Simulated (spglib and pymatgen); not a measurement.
# Rb₂Cd₃SnAs₄ structure problem

An unreduced description of a crystal follows.

```cif
data_As4Cd3Rb2Sn
_chemical_formula_sum 'As4 Cd3 Rb2 Sn1'
_space_group_name_H-M_alt 'P 1'
_space_group_IT_number 1
_cell_length_a 18.97303
_cell_length_b 9.75197
_cell_length_c 9.77374
_cell_angle_alpha 132.525
_cell_angle_beta 129.773
_cell_angle_gamma 13.399
loop_
_space_group_symop_operation_xyz
  'x, y, z'
loop_
_atom_site_label
_atom_site_type_symbol
_atom_site_fract_x
_atom_site_fract_y
_atom_site_fract_z
_atom_site_occupancy
As1 As 0.92910 0.54712 0.99944 1
As2 As 0.63358 0.17298 0.62530 1
As3 As 0.15074 0.66341 0.11573 1
As4 As 0.42541 0.05152 0.50384 1
Cd1 Cd 0.10768 0.38423 0.83655 1
Cd2 Cd 0.98519 0.83726 0.28958 1
Cd3 Cd 0.60316 0.86042 0.31274 1
Rb1 Rb 0.28251 0.86304 0.31536 1
Rb2 Rb 0.78429 0.35770 0.81002 1
Sn1 Sn 0.47816 0.32113 0.77345 1
```

Determine the space group and list the independent atoms.

Monoclinic, point group m, Pearson symbol mS20; the primitive cell holds 10 atoms. Sites, in one of the equivalent choices of origin:

Space group Cm (No. 8); a = 18.9730 Å, b = 4.5198 Å, c = 7.8601 Å, α = 90.00°, β = 114.29°, γ = 90.00°

```json
[
 {"atom": "Rb", "site": "2a", "symmetry": "m", "x": "0.0054", "y": "0.5000", "z": "0.5072"},
 {"atom": "Rb", "site": "2a", "symmetry": "m", "x": "0.0036", "y": "0.0000", "z": "0.0018"},
 {"atom": "Cd", "site": "2a", "symmetry": "m", "x": "0.3027", "y": "0.5000", "z": "0.4814"},
 {"atom": "Cd", "site": "2a", "symmetry": "m", "x": "0.1802", "y": "0.5000", "z": "0.0283"},
 {"atom": "Cd", "site": "2a", "symmetry": "m", "x": "0.1847", "y": "0.0000", "z": "0.5045"},
 {"atom": "Sn", "site": "2a", "symmetry": "m", "x": "0.3097", "y": "0.0000", "z": "0.9652"},
 {"atom": "As", "site": "2a", "symmetry": "m", "x": "0.1372", "y": "0.5000", "z": "0.3075"},
 {"atom": "As", "site": "2a", "symmetry": "m", "x": "0.1543", "y": "0.0000", "z": "0.8171"},
 {"atom": "As", "site": "2a", "symmetry": "m", "x": "0.3625", "y": "0.0000", "z": "0.6956"},
 {"atom": "As", "site": "2a", "symmetry": "m", "x": "0.3588", "y": "0.5000", "z": "0.1912"}
]
```

Structure: Materials Project mp-1219760, relaxed with DFT. Analysis: spglib and pymatgen, 0.01 Å.
